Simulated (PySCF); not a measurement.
Computed IR spectrum (relative IR intensity) of a molecule C₃H₇FOSi. Geometry: PBE-D3(BJ)/def2-SVP. The values are those of a single conformer. These are PBE-D3(BJ)/def2-SVP run with PySCF values and carry that method's errors. Frequencies are harmonic and unscaled.

ν (cm⁻¹): 89 (vw), 134 (vw), 188 (vw), 255 (w), 347 (w), 468 (w), 532 (w), 664 (vw), 695 (w), 719 (m), 851 (m), 859 (vs), 902 (m), 916 (m), 1030 (s), 1051 (m), 1100 (w), 1215 (w), 1330 (w), 1380 (vw), 1386 (vw), 1781 (vs), 2171 (s), 2186 (s), 2781 (s), 2965 (vw) (against the strongest line: vs over 80 %, s over 45 %, m over 15 %, w over 4 %, vw less)

Q: Which structure fits?
A. O=C[C@@H](F)C[SiH3]
B. C=C[C@H](F)[SiH2]O
C. C[SiH2][C@@H](F)C=O
D. O[Si@@H](F)C1CC1

A: C, C[SiH2][C@@H](F)C=O
